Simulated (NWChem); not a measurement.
|  | SMILES | formula | geometry optimised at |
|---|---|---|---|
| A | N(=C=O)[Si@H](N)O | CH4N2O2Si | PBE-D3(BJ)/def2-SVP |
| B | C[Si@H](F)CO | C2H7FOSi | PBE0/def2-SVP |
| C | O[Si@@H](F)CF | CH4F2OSi | PBE0/def2-SVP |
| D | NC[SiH2]N | CH8N2Si | PBE0/def2-SVP |

### Question
Rank by dipole moment, lowest first, as NWChem gives it at r2SCAN0/6-31G*. Flexible species stand in one conformer each, which need not be the lowest.

### Answer
C (1.66 D), D (2.18 D), B (3.15 D), A (4.02 D)
